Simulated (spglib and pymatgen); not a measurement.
## TiFe2: a form to analyse

```yaml
crystal:
  lattice:
    - [4.84556, 0.00000, 0.00000]
    - [-2.42278, 4.19638, 0.00000]
    - [0.00000, 0.00000, 7.83829]
  atoms:
    - { symbol: Ti, position: [0.66667, 0.33333, 0.93966] }
    - { symbol: Ti, position: [0.33333, 0.66667, 0.06034] }
    - { symbol: Ti, position: [0.33333, 0.66667, 0.43966] }
    - { symbol: Ti, position: [0.66667, 0.33333, 0.56034] }
    - { symbol: Fe, position: [0.83104, 0.16896, 0.25000] }
    - { symbol: Fe, position: [0.16896, 0.83104, 0.75000] }
    - { symbol: Fe, position: [0.66208, 0.83104, 0.75000] }
    - { symbol: Fe, position: [0.33792, 0.16896, 0.25000] }
    - { symbol: Fe, position: [0.83104, 0.66208, 0.25000] }
    - { symbol: Fe, position: [0.16896, 0.33792, 0.75000] }
    - { symbol: Fe, position: [0.00000, 0.00000, 0.00000] }
    - { symbol: Fe, position: [0.00000, 0.00000, 0.50000] }
```

Compute the reciprocal basis b1, b2, b3 (a_i·b_j = 2π δ_ij).

rows in 1/Å:
```
1.2967  0.7486  0.0000
0.0000  1.4973  0.0000
0.0000  0.0000  0.8016
```

Zone volume 1.556 Å⁻³.

Reduce the Γ-centred 6×6×4 Monkhorst–Pack mesh by symmetry and time reversal: how many points are left?

21 of 144.

Structure: Materials Project mp-2454, relaxed with DFT. (spglib and pymatgen; tolerance 0.01 Å.)
